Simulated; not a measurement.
# GeSe2 (model structure) sheet: optical absorption

Wanted: the polarisability per area and the absorbance of a GeSe2 (model structure) sheet. The structure is a model built here, which may or may not match a known phase.

Program: an electronic-structure code. Level of theory: DFT, PBE, plane-wave PAW, default files, scalar-relativistic, independent-particle optical response without local fields. Results are calculated unless marked as measured.

### Step 1. Starting point

The cell holds 3 atoms: 2 Se and 1 Ge. Cell: a = 3.639 Å, b = 3.639 Å, c = 29.636 Å, α = 90.0°, β = 90.0°, γ = 120.0°. All Sn replaced by Ge in a single layer of SnSe2. Vacuum lies along c. The height across the vacuum is the one that the program set for its solve, not the one typed.

### Step 2. Relaxation

The structure was built or cut out here, so it is relaxed before any spectrum is computed.

This step: DFT, PBE, plane-wave PAW, default files, scalar-relativistic, relaxation.

input.yaml

```yaml
crystal:
  lattice:
    - [3.63905251, 0.0, 0.0]
    - [-1.81952625, 3.15151191, 0.0]
    - [0.0, 0.0, 19.055728]
  atoms:
    - { symbol: Se, position: [0.33333333, 0.66666667, 0.42343883] }
    - { symbol: Se, position: [0.66666667, 0.33333333, 0.57656117] }
    - { symbol: Ge, position: [0.0, 0.0, 0.5] }
  periodic: [true, true, false]
kpoints:
  mp_grid: { grid: [8, 8, 1] }
scf:
  occupations: { method: fermi_dirac, width: 0.05 }
hamiltonian:
  xc: pbe
  pseudopotentials: { kind: paw }
output:
  forces: true
  stress: true
relax:
  f_tol: 0.02
  max_steps: 50
  cell: {}
```

The run is started by

```bash
dft run input.yaml --threads 4 --pin off --max-ram 8192MiB --backend cpu --events-out ev --progress --plain --runs-dir out
```

Numbers of over 12 decimals in the logs are rounded to 6 here.

What it wrote:

```text
Warning: crystal.periodic: the lattice vector that does not repeat stood 0.000° off the slab's normal, 19.056 Å along it as the deck builds it. The run solves the slab on a vector along the normal, 29.636 Å long, with every atom where it was (on the deck's vector they left 16.14 Å outside them, and the widest stretch free of ions among them is 1.46 Å). A fractional position that the run reports is one of the run's ce [...]
crystal.periodic: the lattice vector that does not repeat stood 0.000° off the slab's normal, 19.056 Å along it as the deck builds it. The run solves the slab on a vector along the normal, 29.636 Å long, with every atom where it was (on the deck's vector they left 16.14 Å outside them, and the widest stretch free of ions among them is 1.46 Å). A fractional position that the run reports is one of the run's cell, which [...]
Engine: dft, aarch64-unknown-linux-gnu
Pseudopotentials: kind: paw
Pseudopotential: Se, paw, valence charge 16, recommended cutoff 420 eV (normal), Se.paw
Pseudopotential: Ge, paw, valence charge 14, recommended cutoff 420 eV (normal), Ge.paw
Functional definition: PBE
  parameter kappa = 0.804
  parameter beta = 0.066725
  exchange = pbe_x(kappa = kappa, mu = beta*pi^2/3)
  correlation = pbe_c(beta = beta)
Crystal: 3 atoms, lattice volume = 339.878 Å³
Basis set: ecut = 420 eV, 6543 PW (Γ), exchange–correlation on 50×50×400 points (8 copies of the dense FFT grid, shifted against one another)
Bands: 28, of which v1, the nominal top of the filled ones, is band 23 counted from 1 (22 counted from 0)
Symmetry: 12 space group operations
Space group: P-3m1 (ITA 164), of the structure as read, at distance tolerance 7.0e-5 Å
k-points: 10 of 64
Non-local potential: Se, projectors of the file, l = 0: 2, l = 1: 2, l = 2: 3, l = 3: 1
Non-local potential: Ge, projectors of the file, l = 0: 2, l = 1: 2, l = 2: 3, l = 3: 1
PAW form: soft (Blöchl's): semilocal exchange-correlation on the pseudo side does not see the compensation charge
PAW one-centre angular grid: Se, 590 points (default); XC on 64 Gauss nodes
PAW one-centre angular grid: Ge, 590 points (default); XC on 64 Gauss nodes
Initial density: superposition of atomic densities (neutral atoms: chi_scale 0, normalization atom), corrected by the library's trained network
Initial wavefunctions: pseudopotential atomic-orbital guess
Functional: x = pbe(κ = 0.804, μ = 0.219515), c = pbe(β = 0.066725)
SCF iter   1: F=—  HF=-15233.488752 eV  |F-HF|=—  |Δ(HF+E_count)|=         —  Δρ=1.04e-3  dr2=1.47e-2  ethr=1.77e-3  ⟨swp⟩=12.6  Hψ=1687  notcnv=0
preconditioner: auto → LDOS  [metal: Δε(μ)=0.110 eV  Ē_g=10.078 eV  σ=0.050 eV  W_gap=0.47  n_scr=18 (ndim 8)  ℏωp=8.1 eV  f_vac=0.776  D(μ)=1.02/eV (n_scr^D=6)  β→1.0]
SCF iter   2: F=—  HF=-15233.490390 eV  |F-HF|=—  |Δ(HF+E_count)|=   1.64e-3  Δρ=1.03e-3  dr2=1.64e-2  ethr=3.19e-5  ⟨swp⟩=4.5  Hψ=849  notcnv=0  defer=4
SCF iter   3: F=—  HF=-15233.486328 eV  |F-HF|=—  |Δ(HF+E_count)|=   4.06e-3  Δρ=1.46e-4  dr2=8.42e-5  ethr=3.19e-5  ⟨swp⟩=2.1  Hψ=379  notcnv=0  defer=4
SCF iter   4: F=—  HF=-15233.486295 eV  |F-HF|=—  |Δ(HF+E_count)|=   3.31e-5  Δρ=2.44e-5  dr2=2.36e-6  ethr=1.83e-7  ⟨swp⟩=3.9  Hψ=598  notcnv=0  defer=4
SCF iter   5: F=—  HF=-15233.486296 eV  |F-HF|=—  |Δ(HF+E_count)|=   1.29e-6  Δρ=1.07e-5  dr2=4.87e-7  ethr=5.14e-9  ⟨swp⟩=3.3  Hψ=606  notcnv=0  defer=4
SCF iter   6: F=-15233.486296 eV  HF=-15233.486296 eV  |F-HF|=7.00e-8  |Δ(HF+E_count)|=   6.33e-7  Δρ=2.45e-6  dr2=2.61e-8  ethr=2.17e-10  ⟨swp⟩=4.6  Hψ=1483  notcnv=0
SCF 1 converged in 6 iterations: F = -15233.486296 eV  dr2 = 2.61e-8
  greatest PAW one-centre occupation: 1.000 electrons in one spin orbital (limit 2), on the Se atom at site 1 (counted from 0), in its partial waves of l = 2
relax step   1: F+E_penalty+E_count = -15233.48629574 eV  Δ(F+E_penalty+E_count) = +0.000e0 eV  max|allowed force component| = 6.030e-1 eV/Å  Δτ_max = 0.0000 Å  P = +0.521 N/m  Ω = 339.878 Å³  fix = [c, alpha, beta]  reactions: c +0.000 N/m  (6 SCF iters, dr2 threshold 1.00e-7 eV, accepted)
Crystal: 3 atoms, lattice volume = 329.621 Å³
Basis set: ecut = 420 eV, 6321 PW (Γ), exchange–correlation on 50×50×400 points (8 copies of the dense FFT grid, shifted against one another)
Initial density: handed on by an earlier stage of this run
Initial wavefunctions: those handed on with the density
iter 1 solved again at ethr=7.61e-5 eV; its pass at ethr=3.10e-3 eV (dr2=3.50e-2 eV) is discarded
SCF iter   1: F=—  HF=-15233.469545 eV  |F-HF|=—  |Δ(HF+E_count)|=         —  Δρ=3.31e-3  dr2=3.62e-2  ethr=7.61e-5  ⟨swp⟩=2.9  Hψ=1710  notcnv=0
preconditioner: auto → LDOS  [metal: Δε(μ)=0.065 eV  Ē_g=9.767 eV  σ=0.050 eV  W_gap=0.31  n_scr=18 (ndim 8)  ℏωp=8.2 eV  f_vac=0.765  D(μ)=1.90/eV (n_scr^D=8)  β→1.0]
SCF iter   2: F=—  HF=-15233.461490 eV  |F-HF|=—  |Δ(HF+E_count)|=   8.06e-3  Δρ=1.32e-3  dr2=9.49e-3  ethr=7.61e-5  ⟨swp⟩=3.8  Hψ=651  notcnv=0
SCF iter   3: F=—  HF=-15233.459654 eV  |F-HF|=—  |Δ(HF+E_count)|=   1.84e-3  Δρ=3.18e-4  dr2=7.47e-4  ethr=2.06e-5  ⟨swp⟩=3.9  Hψ=642  notcnv=0
SCF iter   4: F=—  HF=-15233.459555 eV  |F-HF|=—  |Δ(HF+E_count)|=   9.96e-5  Δρ=8.99e-5  dr2=3.99e-5  ethr=1.62e-6  ⟨swp⟩=2.7  Hψ=531  notcnv=0
SCF iter   5: F=—  HF=-15233.459538 eV  |F-HF|=—  |Δ(HF+E_count)|=   1.65e-5  Δρ=2.83e-5  dr2=3.17e-6  ethr=8.68e-8  ⟨swp⟩=3.0  Hψ=505  notcnv=0
SCF iter   6: F=—  HF=-15233.459540 eV  |F-HF|=—  |Δ(HF+E_count)|=   1.63e-6  Δρ=1.43e-5  dr2=7.19e-7  ethr=6.90e-9  ⟨swp⟩=3.0  Hψ=495  notcnv=0
SCF iter   7: F=-15233.459540 eV  HF=-15233.459540 eV  |F-HF|=6.68e-8  |Δ(HF+E_count)|=   3.62e-7  Δρ=2.50e-6  dr2=2.31e-8  ethr=6.52e-10  ⟨swp⟩=6.0  Hψ=1131  notcnv=0
SCF 2 converged in 7 iterations: F = -15233.459540 eV  dr2 = 2.31e-8
relax step   2: F+E_penalty+E_count = -15233.45953958 eV  Δ(F+E_penalty+E_count) = +2.676e-2 eV  max|allowed force component| = 6.823e-1 eV/Å  Δτ_max = 0.1462 Å  P = +0.187 N/m  Ω = 329.621 Å³  energy of the carried Pulay correction = +2.662e-4 eV  fix = [c, alpha, beta]  (7 SCF iters, dr2 threshold 3.00e-7 eV, rejected (line search))
Crystal: 3 atoms, lattice volume = 336.626 Å³
Basis set: ecut = 420 eV, 6471 PW (Γ), exchange–correlation on 50×50×400 points (8 copies of the dense FFT grid, shifted against one another)
iter 1 solved again at ethr=2.46e-5 eV; its pass at ethr=3.10e-3 eV (dr2=1.13e-2 eV) is discarded
SCF iter   1: F=—  HF=-15233.524636 eV  |F-HF|=—  |Δ(HF+E_count)|=         —  Δρ=1.78e-3  dr2=1.04e-2  ethr=2.46e-5  ⟨swp⟩=2.7  Hψ=1776  notcnv=0
preconditioner: auto → LDOS  [insulator: Δε(μ)=0.261 eV  Ē_g=9.933 eV  σ=0.050 eV  W_gap=0.59  n_scr=18 (ndim 8)  ℏωp=8.1 eV  f_vac=0.773  D(μ)=1.29/eV (n_scr^D=6)  ε∞_Penn≈1.7  β→1.0]
SCF iter   2: F=—  HF=-15233.522528 eV  |F-HF|=—  |Δ(HF+E_count)|=   2.11e-3  Δρ=6.84e-4  dr2=2.97e-3  ethr=2.27e-5  ⟨swp⟩=3.6  Hψ=634  notcnv=0
SCF iter   3: F=—  HF=-15233.521847 eV  |F-HF|=—  |Δ(HF+E_count)|=   6.81e-4  Δρ=2.09e-4  dr2=5.33e-4  ethr=6.46e-6  ⟨swp⟩=3.9  Hψ=650  notcnv=0
SCF iter   4: F=—  HF=-15233.521748 eV  |F-HF|=—  |Δ(HF+E_count)|=   9.87e-5  Δρ=4.02e-5  dr2=6.41e-6  ethr=1.16e-6  ⟨swp⟩=2.9  Hψ=422  notcnv=0
SCF iter   5: F=—  HF=-15233.521725 eV  |F-HF|=—  |Δ(HF+E_count)|=   2.33e-5  Δρ=1.31e-5  dr2=9.85e-7  ethr=1.39e-8  ⟨swp⟩=3.3  Hψ=596  notcnv=0
SCF iter   6: F=—  HF=-15233.521712 eV  |F-HF|=—  |Δ(HF+E_count)|=   1.31e-5  Δρ=4.20e-6  dr2=6.53e-8  ethr=2.14e-9  ⟨swp⟩=3.8  Hψ=628  notcnv=0
SCF iter   7: F=—  HF=-15233.521712 eV  |F-HF|=—  |Δ(HF+E_count)|=   7.59e-8  Δρ=8.95e-7  dr2=2.11e-9  ethr=1.42e-10  ⟨swp⟩=3.3  Hψ=519  notcnv=0
SCF iter   8: F=—  HF=-15233.521712 eV  |F-HF|=—  |Δ(HF+E_count)|=   8.63e-9  Δρ=2.38e-7  dr2=9.69e-11  ethr=4.58e-12  ⟨swp⟩=3.6  Hψ=638  notcnv=0
SCF iter   9: F=-15233.521712 eV  HF=-15233.521712 eV  |F-HF|=6.62e-10  |Δ(HF+E_count)|=   2.73e-9  Δρ=5.54e-8  dr2=5.52e-12  ethr=1.00e-12  ⟨swp⟩=8.7  Hψ=1573  notcnv=0
SCF 3 converged in 9 iterations: F = -15233.521712 eV  dr2 = 5.52e-12
relax step   3: F+E_penalty+E_count = -15233.52171206 eV  Δ(F+E_penalty+E_count) = -3.542e-2 eV  max|allowed force component| = 2.910e-2 eV/Å  Δτ_max = 0.0651 Å  P = +0.024 N/m  Ω = 336.626 Å³  energy of the carried Pulay correction = +8.352e-5 eV  fix = [c, alpha, beta]  reactions: c +0.000 N/m  (9 SCF iters, accepted)
[...]
relax step   4: F+E_penalty+E_count = -15233.52181408 eV  Δ(F+E_penalty+E_count) = -1.020e-4 eV  max|allowed force component| = 8.216e-4 eV/Å  Δτ_max = 0.0034 Å  P = +0.013 N/m  Ω = 336.992 Å³  energy of the carried Pulay correction = +7.407e-5 eV  fix = [c, alpha, beta]  reactions: c +0.000 N/m  (4 SCF iters, dr2 threshold 5.29e-8 eV, accepted)
Initial wavefunctions: pseudopotential atomic-orbital guess (no wavefunctions were taken with the density)
iter 1 solved again at ethr=6.38e-7 eV; its pass at ethr=3.10e-3 eV (dr2=2.94e-4 eV) is discarded
SCF iter   1: F=—  HF=-15233.521792 eV  |F-HF|=—  |Δ(HF+E_count)|=         —  Δρ=2.74e-6  dr2=1.55e-8  ethr=6.38e-7  ⟨swp⟩=5.3  Hψ=2542  notcnv=0
eigensolver tolerance schedule: the retry pair's looser diagonalisation over-reported the residual by 18900.31 of it (diagonalisation noise at an unbounded share of the residual, at the tolerance the schedule requests for it); recorded, not acted on — ethr = c·dr2/N_el stays at c = 1.0e-1
preconditioner: auto → LDOS  [insulator: Δε(μ)=0.281 eV  Ē_g=9.942 eV  σ=0.050 eV  W_gap=0.62  n_scr=18 (ndim 8)  ℏωp=8.1 eV  f_vac=0.772  D(μ)=1.32/eV (n_scr^D=6)  ε∞_Penn≈1.7  β→1.0]
SCF iter   2: F=—  HF=-15233.521747 eV  |F-HF|=—  |Δ(HF+E_count)|=   4.52e-5  Δρ=2.06e-6  dr2=1.62e-8  ethr=3.38e-11  ⟨swp⟩=5.4  Hψ=915  notcnv=0
SCF iter   3: F=—  HF=-15233.521747 eV  |F-HF|=—  |Δ(HF+E_count)|=   8.87e-9  Δρ=4.87e-7  dr2=8.09e-10  ethr=3.38e-11  ⟨swp⟩=2.6  Hψ=526  notcnv=0
SCF iter   4: F=—  HF=-15233.521747 eV  |F-HF|=—  |Δ(HF+E_count)|=   2.45e-9  Δρ=1.18e-7  dr2=6.80e-11  ethr=1.76e-12  ⟨swp⟩=3.7  Hψ=639  notcnv=0
SCF iter   5: F=-15233.521747 eV  HF=-15233.521747 eV  |F-HF|=6.91e-11  |Δ(HF+E_count)|=   1.00e-9  Δρ=4.56e-8  dr2=1.36e-11  ethr=1.00e-12  ⟨swp⟩=8.5  Hψ=1560  notcnv=0
SCF 5 converged in 5 iterations: F = -15233.521747 eV  dr2 = 1.36e-11
relax step   5: F+E_penalty+E_count = -15233.52174651 eV  Δ(F+E_penalty+E_count) = +6.757e-5 eV  max|allowed force component| = 8.568e-4 eV/Å  Δτ_max = 0.0000 Å  P = +0.013 N/m  Ω = 336.992 Å³  fix = [c, alpha, beta]  reactions: c +0.000 N/m  stress off target by 1.28e-2 N/m on what of the cell is left free  SCF on the basis re-selected at this cell (its energy is not comparable with the rows above)  (5 SCF iters)
basis re-selected at this cell: Δ(F+E_penalty+E_count) = +6.757e-5 eV, ΔP = -0.001 N/m vs the last step (what re-selecting the basis moved, of the pressure what is left beyond the Pulay correction that the steps carried, after the strain that the cell walked since its last selection, with what the two solves' SCF thresholds leave and, on support functions, any second-order correction that the steps lacked; it is no m [...]
SCF converged after 5 iterations
Free energy (F): -15233.521747 eV
Harris-Foulkes:  -15233.521747 eV  (|F-HF|=6.91e-11)
Internal energy: -15233.511380 eV  (E = F + TS)
E sigma→0 (E₀):  -15233.516563 eV
Entropy (-TS):   -0.010366 eV (-3.455 meV/atom)
Fermi energy:    -5.594998 eV
--- Per-component energies (eV) ---
  E_band       = -1537.542385
  E_kinetic    = 346.894382
  E_local      = -105569.127087  (includes V_loc(G=0)·N_el)
  E_nonlocal   = -771.745367
  E_hartree    = 52296.600594
  E_xc         = -282.792433
  E_vxc        = -259.431426  (∫ρ·V_xc dr)
  E_paw        = -5843.875181  (= ΣΔE_a)
  E_vpaw       = 122.667179  (= ΣTr[D̂ρ^β])
  E_aug_tail   = -0.000843  (compensation charges beyond the density's cutoff)
  E_ewald      = 44590.534555
  E_smearing   = -0.010366  (= −TS)
  E_closure    = 0.000000  (closes the sum)
  Σ components = -15233.521747   (vs F -15233.521747, Δ=0.00e0)
--- Forces (eV/Å), atoms counted from 1 ---
  atom   1  Se     0.00000000    -0.00000000    -0.00085677
  atom   2  Se    -0.00000000     0.00000000     0.00085677
  atom   3  Ge    -0.00000000     0.00000000     0.00000000
  max |Σ_I F_I| component: 2.31e-18 eV/Å
--- 2D stress c σ (N/m, compression-positive) ---
        0.012825       0.000000       0.000000
       -0.000000       0.012825       0.000000
        0.000000       0.000000       0.000000
  P = ½ c Tr σ = 0.0128 N/m
--- Relaxed structure (4 steps of the walk, 3 accepted, 1 SCFs on fresh bases) ---
  F+E_penalty+E_count = -15233.52174651 eV   max|allowed force component| = 8.568e-4 eV/Å   (the final SCF, on the basis selected at the relaxed cell)
  cell:  # Å, volume = 336.9920 Å³
    - [3.623571, -2.874470551741472e-9, 0]
    - [-1.811786, 3.138105, 0]
    - [0, 0, 29.635715]
  atoms:
    - { symbol: Se, position: [0.333333, 0.666667, 0.270190] }
    - { symbol: Se, position: [0.666667, 0.333333, 0.372808] }
    - { symbol: Ge, position: [0, 0, 0.321499] }
```

Elapsed: 9.4 s, on 4 threads of Arm Neoverse V1, shared host; peak memory 0.67 GiB.

With the open boundary the program solves in a cell lengthened to 29.6 Å along the normal; volumes below are of that cell.

The steps of the relaxation:

```csv
step,energy less that of the first step (eV),largest force component (eV/Å),volume (Å³)
1,0.0000,0.6030,339.88
2,0.0268,0.6823,329.62
3,-0.0354,0.0291,336.63
4,-0.0355,0.0008,336.99
5*,-0.0355,0.0009,336.99
```

Relaxation steps marked * repeat the geometry before them on a plane-wave basis chosen anew for their cell, so energy and pressure can jump there. Relaxation step 2 was tried and not accepted.

The run keeps the 12 symmetry operations that it works with, so distortions that break them were not tested.

```csv
cell as run,before,after,change
a (Å),3.639,3.624,-0.4 %
b (Å),3.639,3.624,-0.4 %
```

The atoms that moved most (Å, along periodic axes as changes of fractional coordinates times the final cell, across vacuum about the mean position):

```csv
atom,dx,dy,dz,length
Se1,0.000,0.000,-0.062,0.062
Se2,0.000,0.000,0.062,0.062
```

The relaxed structure:

```xyz
3
Lattice="3.6236 0.0000 0.0000 -1.8118 3.1381 0.0000 0.0000 0.0000 29.6357" Properties=species:S:1:pos:R:3
Se    0.0000    2.0921    8.0073
Se    1.8118    1.0460   11.0484
Ge    0.0000    0.0000    9.5279
```

The relaxation ends with a largest force component of 8.6e-4 eV/Å.

(Part 1 of 2 ends here.)

[Logs are printed without paths, hosts, clocks, repeated set-up lines and the standing remarks that a program may print on its own settings, such as how far it seeks lower states.]

[Hosts, paths, dates, database ids (printed as entryN), source tags and the programs' standing remarks are cut or masked in the printed files.]
